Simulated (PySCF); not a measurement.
Gas-phase reaction: S6 + 3 C = 3 CS2

Energies from PySCF (xtb for GFN2), thermal terms from the rigid-rotor harmonic-oscillator model, ideal gas at 1 bar. † marks an energy on the PBE0/def2-TZVP geometry and frequencies; other levels use their own. CCSD(T) freezes the core. 6-31G* has spherical d functions here. Open shells (unrestricted): C (multiplicity 3, electronic degeneracy 9); the rest are closed-shell singlets. GFN2 has no spin-polarisation term. Spin-orbit splitting is ignored; it lowers the true energy and changes the entropy of C. B3LYP is the form with VWN-RPA correlation. CCSD(T) isn't extrapolated to the basis-set limit. The harmonic model lacks anharmonicity and excited electronic states, which grow with temperature; levels with a mode under 35 cm⁻¹ are left out. Warning, large T1 diagnostic: CS2 (CCSD(T)/def2-SVP†).

ΔH° and ΔS° at 298 K: B3LYP/def2-TZVP† -1968 kJ, -116 J/K; BLYP/def2-TZVP† -2035 kJ, -116 J/K; CCSD(T)/def2-SVP† -2020 kJ, -116 J/K; GFN2-xTB -2272 kJ, -115 J/K; HF/6-31G* -1460 kJ, -112 J/K.

With the heat capacities included, give log10 K (1 bar) at 600, 1000, 1200, 1600, 2500 K from B3LYP/def2-TZVP†, BLYP/def2-TZVP†, CCSD(T)/def2-SVP†, GFN2-xTB, HF/6-31G*.


```
T (K)  B3LYP/def2-TZVP†  BLYP/def2-TZVP†  CCSD(T)/def2-SVP†  GFN2-xTB  HF/6-31G*
-----  ----------------  ---------------  -----------------  --------  ---------
600               165.0            170.7              169.4     191.4      120.9
1000               95.9             99.4               98.6     111.8       69.6
1200               78.6             81.5               80.8      91.9       56.7
1600               56.9             59.1               58.6      66.9       40.6
2500               33.4             34.8               34.5      39.8       23.0
```
